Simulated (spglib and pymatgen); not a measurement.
# Ba$_{11}$In$_{6}$O$_{3}$: a form to analyse

Data:

```yaml
crystal:
  lattice:
    - [-7.78829, 7.78829, 5.62242]
    - [7.78829, -7.78829, 5.62242]
    - [7.78829, 7.78829, -5.62242]
  atoms:
    - { symbol: Ba, position: [0.07660, 0.82680, 0.50000] }
    - { symbol: Ba, position: [0.92340, 0.17320, 0.50000] }
    - { symbol: Ba, position: [0.82680, 0.32680, 0.75020] }
    - { symbol: Ba, position: [0.17320, 0.67320, 0.24980] }
    - { symbol: Ba, position: [0.32680, 0.57660, 0.50000] }
    - { symbol: Ba, position: [0.67320, 0.42340, 0.50000] }
    - { symbol: Ba, position: [0.57660, 0.07660, 0.24980] }
    - { symbol: Ba, position: [0.42340, 0.92340, 0.75020] }
    - { symbol: Ba, position: [0.26990, 0.23010, 0.50000] }
    - { symbol: Ba, position: [0.73010, 0.76990, 0.50000] }
    - { symbol: Ba, position: [0.23010, 0.73010, 0.96020] }
    - { symbol: Ba, position: [0.76990, 0.26990, 0.03980] }
    - { symbol: Ba, position: [0.12380, 0.37620, 0.00000] }
    - { symbol: Ba, position: [0.87620, 0.62380, 0.00000] }
    - { symbol: Ba, position: [0.37620, 0.37620, 0.25240] }
    - { symbol: Ba, position: [0.62380, 0.62380, 0.74760] }
    - { symbol: Ba, position: [0.37620, 0.12380, 0.00000] }
    - { symbol: Ba, position: [0.62380, 0.87620, 0.00000] }
    - { symbol: Ba, position: [0.12380, 0.12380, 0.74760] }
    - { symbol: Ba, position: [0.87620, 0.87620, 0.25240] }
    - { symbol: Ba, position: [0.00000, 0.00000, 0.00000] }
    - { symbol: Ba, position: [0.50000, 0.50000, 0.00000] }
    - { symbol: In, position: [0.74270, 0.49940, 0.24210] }
    - { symbol: In, position: [0.25730, 0.50060, 0.75790] }
    - { symbol: In, position: [0.49940, 0.25730, 0.75670] }
    - { symbol: In, position: [0.50060, 0.74270, 0.24330] }
    - { symbol: In, position: [0.75730, 0.99940, 0.75670] }
    - { symbol: In, position: [0.24270, 0.00060, 0.24330] }
    - { symbol: In, position: [0.00060, 0.75730, 0.75790] }
    - { symbol: In, position: [0.99940, 0.24270, 0.24210] }
    - { symbol: In, position: [0.06570, 0.56570, 0.63140] }
    - { symbol: In, position: [0.93430, 0.43430, 0.36860] }
    - { symbol: In, position: [0.56570, 0.93430, 0.50000] }
    - { symbol: In, position: [0.43430, 0.06570, 0.50000] }
    - { symbol: O, position: [0.50000, 0.50000, 0.50000] }
    - { symbol: O, position: [0.50000, 0.00000, 0.00000] }
    - { symbol: O, position: [0.00000, 0.00000, 0.50000] }
    - { symbol: O, position: [0.00000, 0.50000, 0.00000] }
    - { symbol: O, position: [0.25000, 0.25000, 0.00000] }
    - { symbol: O, position: [0.75000, 0.75000, 0.00000] }
```

Q: What is the symmetry of this crystal? Give space group, standard cell and sites.

A: Tetragonal, point group 4/mmm, Pearson symbol tI80; the primitive cell holds 40 atoms. Sites, in one of the equivalent choices of origin:

Space group I4/mcm (No. 140); a = b = 15.577 Å, c = 11.245 Å, α = β = γ = 90.00°

```csv
atom,site,symmetry,x,y,z
Ba,16l,..m,0.1251,0.3749,0.2017
Ba,8h,m.2m,0.2699,0.2301,0.0000
Ba,16i,..2,0.1262,0.1262,0.2500
Ba,4c,4/m..,0.0000,0.0000,0.0000
In,16k,m..,0.2427,0.0006,0.0000
In,8h,m.2m,0.4343,0.0657,0.0000
O,8e,..2/m,0.2500,0.2500,0.2500
O,4a,422,0.0000,0.0000,0.2500
```

The structure is the DFT-relaxed one (GGA, GGA+U or r2SCAN) of Materials Project entry mp-605809. Analysis: spglib and pymatgen, 0.01 Å.
